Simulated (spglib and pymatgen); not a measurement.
The cell below is in an arbitrary setting: basis, origin, orientation and order of atoms are not standard.

```
NaTl3
1.0
    0.00000     4.76830     0.00000
   -2.38415    -2.38415     4.94090
    0.00000    -4.76830     9.88181
Na Tl
1 3
Direct
  0.95542   0.66576   0.20862
  0.20542   0.66576   0.95862
  0.70542   0.66576   0.45862
  0.45542   0.66576   0.70862
```

Problem. Find the space group, the conventional cell and the occupied Wyckoff positions.

Solution. Tetragonal, point group 4/mmm, Pearson symbol tI8; the primitive cell holds 4 atoms. Sites, in one of the equivalent choices of origin:

Space group I4/mmm (No. 139); a = b = 4.7683 Å, c = 9.8818 Å, α = β = γ = 90.00°

| atom | site | symmetry | x | y | z |
|---|---|---|---|---|---|
| Na | 2a | 4/mmm | 0.0000 | 0.0000 | 0.0000 |
| Tl | 4d | -4m2 | 0.0000 | 0.5000 | 0.2500 |
| Tl | 2b | 4/mmm | 0.0000 | 0.0000 | 0.5000 |

Structure: Materials Project mp-1186189, relaxed with DFT. Worked out with spglib and pymatgen to 0.01 Å.
